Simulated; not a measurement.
# Rb2HfI3Cl3 (vacancy-ordered double perovskite-derived) (R3m): converging the G0W0 gap, part 2 of 2

How do accuracy and time trade against each other in G0W0 on Rb2HfI3Cl3 (vacancy-ordered double perovskite-derived) (R3m)?

G0W0 on PBEsol, plane waves, PAW; PAW set soft_1. Known limits of the many-body steps: not at the basis limit; no spin-orbit coupling; coarse k mesh.

So far. Step 2 (384 empty bands, screening to 68 eV): The gap on the mesh goes from 2.16 eV to 3.92 eV, a correction of +1.76 eV. Between the two edge states, bare exchange in place of the xc potential would open the gap by 8.00 eV, and correlation takes back 6.25 eV.

### Step 3. 1519 empty bands, screening to 170 eV

Bands and screening cutoff are moved together, since each hides the error of the other.

The input, input.yaml:

```yaml
crystal:
  lattice:
    - [3.8255677327, 2.2086925603, 5.9539453586]
    - [-3.8255677327, 2.2086925603, 5.9539453586]
    - [0.0, -4.4173851206, 5.9539453586]
  atoms:
    - { symbol: Rb, position: [0.2583926389, 0.2583926389, 0.2583926389] }
    - { symbol: Rb, position: [0.748512839, 0.748512839, 0.748512839] }
    - { symbol: Hf, position: [1.0094126719, 0.0094126719, 0.0094126719] }
    - { symbol: Cl, position: [0.2351233684, 0.7759403472, 0.2351233684] }
    - { symbol: Cl, position: [0.2351233684, 0.2351233684, 0.7759403472] }
    - { symbol: I, position: [0.743234569, 0.743234569, 0.2510256282] }
    - { symbol: I, position: [0.743234569, 0.2510256282, 0.743234569] }
    - { symbol: Cl, position: [0.7759403472, 0.2351233684, 0.2351233684] }
    - { symbol: I, position: [0.2510256282, 0.743234569, 0.743234569] }
kpoints:
  mp_grid: { grid: [2, 2, 2] }
hamiltonian:
  xc: pbesol
  pseudopotentials: { kind: paw, paw: { folder: soft_1 }, xc_functional: pbe }
scf:
  occupations: { method: fixed }
gw:
  n_empty_bands: 1519
  ecut_chi: 170.0
  qp_bands: [v3, c3]
  qp_kpoints: band_edges
  screening: { model: contour_deformation }
```

Launch:

```
> dft run input.yaml --threads 3 --pin off --max-ram 92160MiB --backend cuda --events-out ev --progress --plain --runs-dir out --devices 1 --max-vram 13GiB
```

Numbers of over 12 decimals in the logs are rounded to 6 here.

Log:

```text
GPUs: using 1 of 1 available (devices: 1).
[...]
GPU FFT provider: cuFFT
GPU libraries: cuBLAS 13.8.2, cuFFT 12.4.0, cuSOLVER 12.3.4
Crystal: 9 atoms, lattice volume = 301.847 Å³
Basis set: ecut = 420 eV, 5893 PW (Γ)
Bands: 70, of which v1, the nominal top of the filled ones, is band 58 counted from 1 (57 counted from 0)
Symmetry: 6 space group operations
[...]
k-points: 4 of 8
[...]
GPU buffer pool allocated for 125000 grid points (all kernels)
[...]
SCF iter   1: F=—  HF=-47542.903949 eV  |F-HF|=—  |Δ(HF+E_count)|=         —  Δρ=1.21e-1  dr2=1.53e2  ethr=3.10e-3  ⟨swp⟩=4.0  Hψ=922  notcnv=0  defer=36
[...]
SCF iter  12: F=-47526.252075 eV  HF=-47526.252075 eV  |F-HF|=4.32e-8  |Δ(HF+E_count)|=   2.05e-8  Δρ=2.54e-6  dr2=3.03e-8  ethr=8.62e-11  ⟨swp⟩=17.0  Hψ=1531  notcnv=0
SCF 1 converged in 12 iterations: F = -47526.252075 eV  dr2 = 3.03e-8
[...]
NSCF: frozen V_eff on 4 k-points
[...]
WARN: eigensolver did not converge (k=3): 1 band(s) unlocked after 6 eigensolves, warm-restarted (20 sweeps on the last) at ethr=5.94e-11 eV (storage-precision floor; scheduled 1.00e-12 eV) (lowest unlocked band 1580, counted from 0; max residual 1.02e-4 eV among the unlocked bands, 1.02e-4 eV over every band; other slots of this pass that fall short are told together in one closing line; warning suppressed until the next SCF loop or pass starts)
G₀W₀ screening: q 1/4
[... further progress lines ...]
[...]
SCF converged after 12 iterations
Free energy (F): -47526.252075 eV
[...]
band pass: the eigensolver left bands unlocked in 1 slot; of largest residual, k=3: 1 band unlocked, the lowest band 1581 (counted from 1), max residual 1.02e-4 eV over all its bands; `*` marks the rows of those k-points, and any row can be off: every row's sums read bands of every k-point
[...]
0    56      5.1073   -18.0148     1.6891   -15.1552  0.7700     3.8987     3.9369  root
     0    57      5.2316   -18.1866     1.5724   -15.4761  0.7731     4.0593     4.0934  root
     0    58      5.2316   -18.1866     1.5724   -15.4761  0.7731     4.0593     4.0934  root
     0    59      7.3924    -9.9373    -4.5744   -15.2582  0.7669     8.1521     8.1389  root
     0    60      7.3924    -9.9373    -4.5744   -15.2582  0.7669     8.1521     8.1389  root
     0    61      7.3990    -9.9571    -4.5567   -15.2494  0.7667     8.1474     8.1346  root
     1    56      4.3027   -18.7870     1.9579   -15.6378  0.7635     3.0664     3.1115  root
     1    57      4.3048   -18.2445     1.9832   -15.0695  0.7601     3.0634     3.1130  root
[...]
2    58      5.1041   -17.9343     1.6152   -15.1735  0.7716     3.9227     3.9585  root
     2    59      7.4140    -9.9653    -4.6635   -15.3863  0.7653     8.1853     8.1714  root
     2    60      8.0681   -11.2678    -4.8543   -16.8939  0.7515     8.8561     8.8399  root
     2    61      8.0930   -11.3308    -4.8652   -16.9710  0.7511     8.8845     8.8681  root
     3    56      4.9355   -17.5652     1.6827   -14.7075  0.7694     3.7200     3.7604  root *
     3    57      5.0323   -17.9174     1.5362   -15.2585  0.7729     3.8758     3.9096  root *
     3    58      5.0323   -17.9174     1.5362   -15.2585  0.7729     3.8758     3.9096  root *
     3    59      7.5519   -10.1644    -4.6779   -15.5898  0.7639     8.3131     8.2994  root *
     3    60      7.7639   -10.5035    -4.7244   -15.9854  0.7599     8.5358     8.5212  root *
     3    61      7.7639   -10.5035    -4.7244   -15.9854  0.7599     8.5358     8.5212  root *
[key lines of the parts left out:]
Fermi energy:    5.231556 eV
```

The job ended after 21 s (1 × NVIDIA H100 80GB HBM3 (shared by 6 runs) with 3 threads of AMD EPYC 7R13 (Zen 3), shared host; peak memory 3.4 GiB).

Numbers from this step:

```
bands summed                                 : 1577
RPA ε∞ on this mesh (eigenvalues)            : 3.950, 4.701, 4.701
plane waves in the screening matrix          : 1507
q-points in the mesh                         : 8
G0W0 gap on the mesh                         : 4.041 eV
k of the valence top                         : 0, 0, 0
k of the conduction bottom                   : 0, 0, 0
starting gap on the mesh                     : 2.161 eV
Z at the valence top                         : 0.7731
Z at the conduction bottom                   : 0.7667
least direct G0W0 gap on the computed points : 4.041 eV
```

Against the run with 2×2×2 mesh, 384 empty bands, screening to 68 eV, PAW set soft_1 files, the gap moves by +0.13 eV.

### Step 4. Convergence and cost

Times are wall times on 1 × NVIDIA H100 80GB HBM3 (shared by 6 runs) with 3 threads of AMD EPYC 7R13 (Zen 3), shared host, good to a factor of about two.

| mesh | files | frequency | bands summed | cutoff (eV) | start (eV) | G0W0 (eV) | time | host memory (GiB) |
| --- | --- | --- | --- | --- | --- | --- | --- | --- |
| 2×2×2 | PAW set soft_1 | contour deformation | 442 | 68 | 2.161 | 3.916 | 8 s | 1.5 |
| 2×2×2 | PAW set soft_1 | contour deformation | 1577 | 170 | 2.161 | 4.041 | 21 s | 3.4 |

The parts of the quasiparticle energy at the two band edges (eV; QP = start + Σx + Σc − Vxc):

| run | edge | start | Σx | Σc | Vxc | Z | QP |
| --- | --- | --- | --- | --- | --- | --- | --- |
| 442 bands | valence top | 5.23 | -18.19 | 1.99 | -15.48 | 0.78 | 4.51 |
| 442 bands | conduction bottom | 7.40 | -9.96 | -4.26 | -15.25 | 0.77 | 8.43 |
| 1577 bands | valence top | 5.23 | -18.19 | 1.57 | -15.48 | 0.77 | 4.09 |
| 1577 bands | conduction bottom | 7.40 | -9.96 | -4.56 | -15.25 | 0.77 | 8.13 |

### Step 5. Outcome

```json
{
 "442 bands, 68 eV": "3.916 eV",
 "1577 bands, 170 eV": "4.041 eV",
 "estimated limit in bands and cutoff": "4.09 eV",
 "mesh and start": "2×2×2, PBEsol"
}
```

What this shows: A line in one over the bands through the two rungs gives 4.09 eV, +0.05 eV from the top rung; with two points alone it is an unchecked estimate. The rungs stand 0.17 eV (442 bands) and 0.05 eV (1577 bands) from it. From 442 to 1577 bands the gap moves by +0.13 eV while the time grows 2.6-fold. Σc changes by −0.42 eV at the valence top and −0.30 eV at the conduction bottom, so the levels themselves move more than the gap between them. The 2×2×2 mesh is coarse for this cell (its supercell is 15 Å along the shortest edge). The RPA ε∞ on it, from the PBEsol start, is 3.95 and 4.70; such meshes misread the long-range screening, most where the gap is narrow. The many-body steps are scalar-relativistic: spin-orbit coupling is not in them.

[Paths, hosts, dates, memory and timing lines, banners, echoed tables and standing remarks are left out of the program output.]

[Logs are printed without paths, hosts, clocks, repeated set-up lines and the standing remarks that a program may print on its own settings, such as how far it seeks lower states.]

[Runs of the session that timed out or met a known fault of the program may be left out.]

[Cells called generated may have been cut or substituted from an entry of the Crystallography Open Database or the Materials Project.]

[Hosts, paths, dates, database ids (printed as entryN), source tags and the programs' standing remarks are cut or masked in the printed files.]
